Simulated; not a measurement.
**AlSiPb (built on the sites of a database entry of SrAlSi): phonons and vibrational spectra**

Aim: the phonons of AlSiPb (built on the sites of a database entry of SrAlSi) at a cell relaxed beforehand at this level. After the zone centre comes a 2×2×2 q mesh on a 10×10×8 k mesh.

Method: DFT PBEsol, scalar-relativistic, plane waves, PAW.

The structure was built from a prototype and need not be the compound's stable phase.

## (1) Set-up

It takes space group P-6m2 (No. 187, hexagonal). The conventional cell has a = 4.250 Å, b = 4.250 Å, c = 4.337 Å, α = 90.00°, β = 90.00°, γ = 120.00°. Pb has 6 Al at 3.27 Å and 6 Si at 3.27 Å nearest. Nearest to Al lie 3 Si at 2.45 Å and 6 Pb at 3.27 Å. Nearest to Si lie 3 Al at 2.45 Å and 6 Pb at 3.27 Å. Farther neighbours are not listed.

## (2) Modes at Γ

The cell comes from relaxations at this level that are not shown. The zone centre comes first: it holds the modes that light can see, as far as symmetry allows. No field response is asked, since the mesh shows no gap.

input.yaml reads:

```yaml
crystal:
  lattice:
    - [4.2500517568, -3.3196e-06, 0.0]
    - [-2.1250230036, 3.6806544486, 0.0]
    - [0.0, 0.0, 4.3372265115]
  atoms:
    - { symbol: Pb, position: [0.0, 0.0, 0.0] }
    - { symbol: Al, position: [0.6666666667, 0.3333333333, 0.5] }
    - { symbol: Si, position: [0.3333333333, 0.6666666667, 0.5] }
kpoints:
  mp_grid: { grid: [10, 10, 8] }
hamiltonian:
  xc: pbesol
scf:
  occupations: { method: methfessel_paxton, width: 0.15 }
output:
  eigenvalues: true
phonons:
  method: dfpt
```

On the command line:

```sh
> dft run input.yaml --threads 8 --pin off --max-ram 14336MiB --backend cpu --events-out ev --progress --plain --runs-dir out
```

Numbers of over 12 decimals in the logs are rounded to 6 here.

What it wrote:

```text
Engine: dft, aarch64-unknown-linux-gnu
Pseudopotentials: kind: paw
Pseudopotential: Pb, paw, valence charge 14, recommended cutoff 420 eV (normal), Pb.paw
Pseudopotential: Al, paw, valence charge 3, recommended cutoff 420 eV (normal), Al.paw
Pseudopotential: Si, paw, valence charge 4, recommended cutoff 420 eV (normal), Si.paw
Functional definition: PBEsol
  exchange = pbesol_x
  correlation = pbesol_c
Crystal: 3 atoms, lattice volume = 67.847 Å³
Basis set: ecut = 420 eV, 1317 PW (Γ), exchange–correlation on 60×60×60 points (8 copies of the dense FFT grid, shifted against one another)
Bands: 15, of which v1, the nominal top of the filled ones, is band 11 counted from 1 (10 counted from 0)
Symmetry: 12 space group operations
k-points: 227 of 800 (irreducible under 2 space group operations, time reversal used)
Non-local potential: Pb, projectors of the file, l = 0: 2, l = 1: 2, l = 2: 2, l = 3: 2
Non-local potential: Al, projectors of the file, l = 0: 2, l = 1: 2, l = 2: 1
Non-local potential: Si, projectors of the file, l = 0: 2, l = 1: 2, l = 2: 2
PAW form: soft (Blöchl's): semilocal exchange-correlation on the pseudo side does not see the compensation charge
PAW frozen core: Pb, regenerated for the run's functional, and the local potential with it (the file was generated under x = pbe(κ = 0.804, μ = 0.219515), c = pbe(β = 0.066725))
PAW frozen core: Al, regenerated for the run's functional, and the local potential with it (the file was generated under x = pbe(κ = 0.804, μ = 0.219515), c = pbe(β = 0.066725))
PAW frozen core: Si, regenerated for the run's functional, and the local potential with it (the file was generated under x = pbe(κ = 0.804, μ = 0.219515), c = pbe(β = 0.066725))
PAW one-centre angular grid: Pb, 590 points (default); XC on 64 Gauss nodes
PAW one-centre angular grid: Al, 110 points (default); XC on 64 Gauss nodes
PAW one-centre angular grid: Si, 110 points (default); XC on 64 Gauss nodes
Initial density: superposition of atomic densities (neutral atoms: chi_scale 0, normalization atom), corrected by the library's trained network
Initial wavefunctions: pseudopotential atomic-orbital guess
Functional: x = pbesol(κ = 0.804, μ = 0.123457), c = pbesol(β = 0.046)
SCF iter   1: F=—  HF=-12900.213764 eV  |F-HF|=—  |Δ(HF+E_count)|=         —  Δρ=2.81e-3  dr2=1.52e-2  ethr=1.77e-3  ⟨swp⟩=6.3  Hψ=20668  notcnv=0
preconditioner: auto → Kerker (q_TF=auto, 2.244 Å⁻¹)  [metal: Δε(μ)=0.009 eV  Ē_g=13.520 eV  σ=0.150 eV  W_gap=0.05  n_scr=20 (ndim 8)  ℏωp=20.7 eV  f_vac=0.000  D(μ)=1.27/eV (n_scr^D=8)]
SCF iter   2: F=—  HF=-12900.209913 eV  |F-HF|=—  |Δ(HF+E_count)|=   3.85e-3  S|Δr|=    0.00e0  Δρ=1.72e-3  dr2=5.22e-3  ethr=7.23e-5  ⟨swp⟩=1.0  Hψ=5221  notcnv=0
SCF iter   3: F=—  HF=-12900.208473 eV  |F-HF|=—  |Δ(HF+E_count)|=   1.44e-3  S|Δr|=    0.00e0  Δρ=3.75e-4  dr2=1.30e-4  ethr=2.48e-5  ⟨swp⟩=2.0  Hψ=4186  notcnv=0
SCF iter   4: F=—  HF=-12900.208444 eV  |F-HF|=—  |Δ(HF+E_count)|=   2.89e-5  S|Δr|=    0.00e0  Δρ=1.64e-4  dr2=3.12e-5  ethr=6.18e-7  ⟨swp⟩=2.8  Hψ=6065  notcnv=0
SCF iter   5: F=—  HF=-12900.208437 eV  |F-HF|=—  |Δ(HF+E_count)|=   6.94e-6  S|Δr|=    0.00e0  Δρ=4.31e-5  dr2=1.44e-6  ethr=1.49e-7  ⟨swp⟩=2.9  Hψ=5833  notcnv=0
SCF iter   6: F=—  HF=-12900.208437 eV  |F-HF|=—  |Δ(HF+E_count)|=   2.67e-7  S|Δr|=    0.00e0  Δρ=7.72e-6  dr2=5.64e-8  ethr=6.87e-9  ⟨swp⟩=2.1  Hψ=5084  notcnv=0
SCF iter   7: F=—  HF=-12900.208437 eV  |F-HF|=—  |Δ(HF+E_count)|=   5.52e-9  S|Δr|=    0.00e0  Δρ=3.37e-6  dr2=5.49e-9  ethr=2.68e-10  ⟨swp⟩=2.5  Hψ=5528  notcnv=0
SCF iter   8: F=—  HF=-12900.208437 eV  |F-HF|=—  |Δ(HF+E_count)|=   2.18e-9  S|Δr|=    0.00e0  Δρ=3.01e-7  dr2=1.02e-10  ethr=2.61e-11  ⟨swp⟩=2.2  Hψ=5084  notcnv=0
SCF iter   9: F=-12900.208437 eV  HF=-12900.208437 eV  |F-HF|=7.28e-12  |Δ(HF+E_count)|=  5.46e-12  S|Δr|=    0.00e0  Δρ=8.30e-8  dr2=4.94e-12  ethr=1.00e-12  ⟨swp⟩=6.7  Hψ=15848  notcnv=0
SCF 1 converged in 9 iterations: F = -12900.208437 eV  dr2 = 4.94e-12
  greatest PAW one-centre occupation: 0.979 electrons in one spin orbital (limit 2), on the Pb atom at site 0 (counted from 0), in its partial waves of l = 2
DFPT response loops at Γ: preconditioner auto → Kerker (q_TF=auto, 2.244 Å⁻¹) (partly filled bands, converged f_vac=0.000); β = 1.00, the filter's whole step (`scf.mixing.beta` (0.50) is not read by the response loops under this deck's `scf.mixing.preconditioner`; to damp them name `kerker` or `kerker_dos`, under which they read `scf.mixing.beta`, and type it under 1.00, their step now; both keys bind the ground state too); Broyden in place of MSR1
SCF converged after 9 iterations
Stability not checked: this state was not tested for a lower state beside it, because cold or Methfessel-Paxton smearing, or corrected tetrahedra, fill the levels in a way that the test cannot read (fill_not_monotonic; see scf.lower_state_search)
Free energy (F): -12900.208437 eV
Harris-Foulkes:  -12900.208437 eV  (|F-HF|=7.28e-12)
Internal energy: -12900.207707 eV  (E = F + TS)
E sigma→0 (E₀):  -12900.208255 eV
Entropy (-TS):   -0.000731 eV (-0.244 meV/atom)
Fermi energy:    8.761376 eV
Step filling:    the computed levels leave a gap of 0.0000 eV = 0.0 smearing widths at the electron count; against every level under it full and every level over it empty, smearing changes F+E_penalty+E_count by -1.902 meV and its σ→0 estimate by -1.719 meV
--- Per-component energies (eV) ---
  E_band       = -42.076042
  E_kinetic    = 350.254925
  E_local      = -1250.759107  (includes V_loc(G=0)·N_el)
  E_nonlocal   = 388.684326
  E_hartree    = 509.190883
  E_xc         = -312.559010
  E_vxc        = -207.961605  (∫ρ·V_xc dr)
  E_paw        = -11208.799621  (= ΣΔE_a)
  E_vpaw       = -340.676430  (= ΣTr[D̂ρ^β])
  E_aug_tail   = 0.000050  (compensation charges beyond the density's cutoff)
  E_ewald      = -1376.332969
  E_core_change = 0.112816  (= ΣΔE_core)
  E_smearing   = -0.000731  (= −TS)
  E_closure    = 0.000000  (closes the sum)
  Σ components = -12900.208437   (vs F -12900.208437, Δ=0.00e0)
--- Band table (eV; the first three rows and the last of 227) ---
  k-point 0: bands = [... 7 lower, 5.6773, 7.3657, 7.3657, 8.8368, 8.8368, 9.5025, 11.9353, 14.3305]
  k-point 1: bands = [... 7 lower, 6.4387, 7.4019, 7.4019, 8.9714, 8.9714, 9.6234, 12.2219, 13.8530]
  k-point 2: bands = [... 7 lower, 7.4886, 7.4886, 7.6441, 9.3796, 9.3796, 9.9270, 12.7409, 13.2881]
  k-point 226: bands = [... 7 lower, 2.9804, 5.8898, 7.8286, 9.1637, 9.8032, 10.7851, 12.0849, 12.4805]
--- Phonons (Γ-DFPT): 6 representative perturbations + reference, on 227 of 800 k-points (Σ response iterations 19) ---
  k mesh reduced under 2 symmetry operations, with k and −k counted as one. Each operation leaves every solved perturbation unchanged. A smaller set is not used because it would not reduce the number of displacements times k-points to solve
  ASR residual: 3.795e-5 → 0.000e0 eV/Å²; symmetrization residual: 4.628e-5 eV/Å²
  ASR residual per site (eV/Å²): 2.90e-5 3.01e-5 3.79e-5
  Γ frequencies (cm⁻¹): -27.58 -9.52 -9.52 0.00 0.00 0.00 144.79 409.94 409.94
  non-analytic LO–TO correction: not included (Born effective charges unavailable; polar crystals: no LO–TO splitting at Γ)
```

Run time: 19 s. Hardware: 8 threads of Arm Neoverse V2, shared host; peak memory 1 GiB; 2.1 min of CPU time.

Numbers from this step:

| Property | Result |
| --- | --- |
| volume per atom | 22.62 Å³ |
| gap on the k-mesh | 0 eV |
| sum-rule residual before enforcement | 3.79e-5 eV/Å² |
| point group | -6m2 |
| highest optical mode at the zone centre (no LO-TO term) | 409.9 cm⁻¹ |
| lowest optical zone-centre mode | -27.58 cm⁻¹ |

Patterns of degenerate modes are one choice out of their space. Modes at Γ, with each element's share of the kinetic energy (negative means imaginary):

```
mode  frequency (cm⁻¹)  symmetry  Pb %  Al %  Si %
   1             -27.6      A2''     1    36    63
   2              -9.5        E'    21    36    43
   3              -9.5        E'    21    36    43
   4               0.0  acoustic    79    10    11
   5               0.0  acoustic    79    10    11
   6               0.0  acoustic    79    10    11
   7             144.8      A2''    20    53    26
   8             409.9        E'     0    54    46
   9             409.9        E'     0    54    46
```

Displacements in mode 1 (-27.6 cm⁻¹), the largest set to 1:
```
Pb1  0.00  0.00 -0.03
Al2  0.00  0.00 -0.77
Si3  0.00  0.00  1.00
```

Displacements in mode 8 (409.9 cm⁻¹), the largest set to 1:
```
Pb1  0.00 -0.01  0.00
Al2  0.00  1.00  0.00
Si3  0.00 -0.91  0.00
```

Before it was imposed, the acoustic sum rule was missed by 3.8e-5 eV/Å². Small misses are needed for a sound result but don't prove that mesh and cutoff are converged. The lowest optical mode is imaginary, 27.6i cm⁻¹, so the energy falls along it.

(Continued in part 2 of 2.)

[Logs are printed without paths, hosts, clocks, repeated set-up lines and the standing remarks that a program may print on its own settings, such as how far it seeks lower states.]

[Hosts, paths, dates, database ids (printed as entryN), source tags and the programs' standing remarks are cut or masked in the printed files.]
